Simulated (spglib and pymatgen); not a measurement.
**Tm$_{4}$In(NiGe$_{2}$)$_{2}$ in C2/m**

Space group C2/m (No. 12); a = 15.3454 Å, b = 4.1920 Å, c = 6.9896 Å, α = γ = 90.00°, β = 108.61°

| atom | site | symmetry | x | y | z |
|---|---|---|---|---|---|
| Tm | 4i | m | 0.3440 | 0.0000 | 0.0628 |
| Tm | 4i | m | 0.0913 | 0.5000 | 0.3910 |
| In | 2a | 2/m | 0.0000 | 0.0000 | 0.0000 |
| Ni | 4i | m | 0.2181 | 0.0000 | 0.6380 |
| Ge | 4i | m | 0.0662 | 0.0000 | 0.6627 |
| Ge | 4i | m | 0.2016 | 0.0000 | 0.2644 |

How many optical modes are there at Γ, of which symmetry, and which show in IR and Raman spectra?

Point group 2/m, 11 atoms in the primitive cell, 33 modes. Γ = 10Ag + 5Bg + 6Au + 12Bu. Acoustic: Au + 2Bu. IR active: 5Au + 10Bu. Raman active: 10Ag + 5Bg. Silent: none. (Labels as in phonopy's character tables, standard setting.)

Structure: Materials Project mp-13511, relaxed with DFT. Analysis: spglib and pymatgen, 0.01 Å.
